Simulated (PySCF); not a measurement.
Gas-phase reaction: 2 CH₃Cl + C → CCl₂ + 2 CH₃

Method: PySCF energies (xtb for GFN2) plus ideal-gas RRHO corrections (1 bar). The comparison is the NASA 1993 polynomial table, which mixes measured and estimated data. † marks an energy on the PBE0/def2-TZVP geometry and frequencies; other levels use their own. CCSD(T) freezes the core. 6-31G* has spherical d functions here. Open shells (unrestricted): C (multiplicity 3, electronic degeneracy 9), CH₃ (multiplicity 2); the rest are closed-shell singlets. GFN2 has no spin-polarisation term. Spin-orbit splitting is ignored; it lowers the true energy and changes the entropy of C. B3LYP is the form with VWN-RPA correlation. CCSD(T) isn't extrapolated to the basis-set limit; its ΔH°(298 K) is -16.3 kJ in def2-SVP and -18.6 kJ in def2-TZVPP. The harmonic model lacks anharmonicity and excited electronic states, which grow with temperature; levels with a mode under 35 cm⁻¹ are left out. The table's entry may be an old estimate for CCl₂ (not checked at source). Warning, large T1 diagnostic: CCl₂ (CCSD(T)/def2-SVP†, CCSD(T)/def2-TZVPP†).

```tsv
level	ΔH°(298 K), kJ	minus table	ΔG°(2500 K), kJ
table	-20.4	-	-109.1
B3LYP/def2-TZVP†	-51.1	-30.7	-140.1
CCSD(T)/def2-SVP†	-16.3	4.1	-105.3
CCSD(T)/def2-TZVPP†	-18.6	1.8	-107.6
GFN2-xTB	-152.6	-132.2	-235.9
HF/6-31G*	64.8	85.2	-51.3
M06-2X/def2-TZVP†	-21.2	-0.8	-110.2
PBE0/def2-SVP†	-45.8	-25.4	-134.8
ωB97X-V/def2-TZVP†	-19.0	1.4	-108.0
```
